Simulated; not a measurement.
## Cu₃Sn in Pm-3m

Space group Pm-3m (No. 221); a = 3.881 Å, b = 3.881 Å, c = 3.881 Å, α = 90.00°, β = 90.00°, γ = 90.00°

| atom | site | symmetry | x | y | z |
|---|---|---|---|---|---|
| Cu | 3c | 4/mm.m | 0.0000 | 0.5000 | 0.5000 |
| Sn | 1a | m-3m | 0.0000 | 0.0000 | 0.0000 |

### Question
Generate every atomic position in the conventional cell.

### Answer
4 atoms, in fractional coordinates:

```
atom       x       y       z
----  ------  ------  ------
Cu    0.0000  0.5000  0.5000
Cu    0.5000  0.0000  0.5000
Cu    0.5000  0.5000  0.0000
Sn    0.0000  0.0000  0.0000
```

Cell and atoms are relaxed ones (PBE, not spin-polarised, no dispersion term). This is a model phase: the elements were set into a structure type, and it need not exist. (spglib and pymatgen; tolerance 0.01 Å.)
